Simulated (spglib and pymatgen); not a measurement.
Ni2Ge: one structure

An unreduced description of a crystal follows.

```
Ni2Ge
1.0
    5.96972    -3.44662     0.00000
    1.98991     3.44662     5.02388
    3.97981     0.00000     5.02388
Ge Ni
2 4
Cartesian
  2.35736   0.49542   3.21081
  8.32706  -0.65344   5.72275
  4.34725  -0.65344   3.21081
  6.33718   0.49542   5.72275
  8.32704   1.64431   9.49066
 10.31695  -1.80231   6.97872
```

**Question.** What is the symmetry of this crystal? Give space group, standard cell and sites.

**Answer.** Hexagonal, point group 6/mmm, Pearson symbol hP6; the primitive cell holds 6 atoms. Sites, in one of the equivalent choices of origin:

Space group P6₃/mmc (No. 194); a = 3.9798 Å, b = 3.9798 Å, c = 5.0239 Å, α = 90.00°, β = 90.00°, γ = 120.00°

```tsv
atom	site	symmetry	x	y	z
Ni	2d	-6m2	0.6667	0.3333	0.2500
Ni	2a	-3m.	0.0000	0.0000	0.0000
Ge	2c	-6m2	0.3333	0.6667	0.2500
```

The structure is the DFT-relaxed one (GGA, GGA+U or r2SCAN) of Materials Project entry mp-1594. Analysis: spglib and pymatgen, 0.01 Å.
